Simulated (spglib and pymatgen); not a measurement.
## Ba5B3BrO9 structure problem

An unreduced description of a crystal follows.

```
Ba5B3BrO9
1.0
    0.00000   -15.08139     0.00000
    5.32540    -7.54070     0.00000
    5.32540     7.54070     8.14641
B Ba Br O
6 10 2 18
Direct
  0.21688   0.68731   0.76333
  0.40948   0.85331   0.73293
  0.91328   0.95771   0.26333
  0.27088   0.01851   0.20253
  0.65988   0.85251   0.23293
  0.73768   0.74811   0.70253
  0.35768   0.25981   0.29863
  0.02628   0.61971   0.73293
  0.67308   0.85291   0.98293
  0.84308   0.31461   0.79863
  0.89628   0.35291   0.48293
  0.48908   0.39121   0.16723
  0.44888   0.44601   0.66723
  0.04308   0.08611   0.23293
  0.17468   0.35291   0.48293
  0.39468   0.85291   0.98293
  0.59018   0.35291   0.48293
  0.97918   0.85291   0.98293
  0.32158   0.87831   0.58273
  0.83888   0.89901   0.21923
  0.63638   0.98181   0.61363
  0.17338   0.74321   0.85223
  0.74718   0.82751   0.38313
  0.44738   0.12791   0.08273
  0.19438   0.96261   0.11363
  0.16478   0.22831   0.24293
  0.76918   0.24831   0.22293
  0.92458   0.45751   0.74293
  0.28018   0.47751   0.72293
  0.20308   0.83421   0.71923
  0.13458   0.72401   0.35223
  0.64868   0.80681   0.74663
  0.79208   0.58811   0.23293
  0.27728   0.11771   0.73293
  0.62258   0.57791   0.88313
  0.44808   0.87161   0.24663
```

**Question.** Reduce this cell to its standard setting and name the space group.

**Answer.** Orthorhombic, point group 222, Pearson symbol oS72; the primitive cell holds 36 atoms. Sites, in one of the equivalent choices of origin:

Space group C222₁ (No. 20); a = 10.6508 Å, b = 15.0814 Å, c = 8.1464 Å, α = β = γ = 90.00°

| atom | site | symmetry | x | y | z |
|---|---|---|---|---|---|
| Ba | 4a | 2.. | 0.7584 | 0.0000 | 0.0000 |
| Ba | 8c | 1 | 0.1387 | 0.8686 | 0.0657 |
| Ba | 4b | .2. | 0.0000 | 0.3616 | 0.2500 |
| Ba | 4b | .2. | 0.0000 | 0.6400 | 0.2500 |
| B | 8c | 1 | 0.3074 | 0.2908 | 0.0304 |
| B | 4a | 2.. | 0.3752 | 0.0000 | 0.0000 |
| Br | 4b | .2. | 0.0000 | 0.0555 | 0.2500 |
| O | 4a | 2.. | 0.5074 | 0.0000 | 0.0000 |
| O | 8c | 1 | 0.1823 | 0.6878 | 0.0100 |
| O | 8c | 1 | 0.1412 | 0.2909 | 0.4863 |
| O | 8c | 1 | 0.1874 | 0.4997 | 0.3498 |
| O | 8c | 1 | 0.3798 | 0.3508 | 0.1193 |

Coordinates from mp-1199246 of the Materials Project (computed, not measured). Analysis: spglib and pymatgen, 0.01 Å.
